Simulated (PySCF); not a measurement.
Gas-phase reaction: InF + 3 H ⇌ InH3 + F

Energies from PySCF, thermal terms from the rigid-rotor harmonic-oscillator model, ideal gas at 1 bar. † marks an energy on the PBE0/def2-TZVP geometry and frequencies. MP2 and CCSD(T) freeze the core. Open shells (unrestricted): H (multiplicity 2), F (multiplicity 2); the rest are closed-shell singlets. Spin-orbit splitting is ignored; it lowers the true energy and changes the entropy of F. In: scalar-relativistic def2 core potential, no spin-orbit coupling. InH3: computed as isolated molecules; such fragments, hydroxides, amides, oligomers or adducts are transient or little studied in the gas. MP2 isn't extrapolated to the basis-set limit. CCSD(T) isn't extrapolated to the basis-set limit.

ωB97M-V/def2-TZVP† gives ΔH°(298 K) = -173 kJ.

Problem. What do PBE0/def2-SVP†, MP2/def2-TZVPP†, CCSD(T)/def2-TZVPP† give?

Solution. PBE0/def2-SVP†: -157 kJ; MP2/def2-TZVPP†: -100 kJ; CCSD(T)/def2-TZVPP†: -176 kJ. For scale, ΔH°(298 K) is -173 kJ at this level, -174 kJ at ωB97X-V/def2-TZVP†, and runs from -176 to -100 kJ over the 18 levels computed.
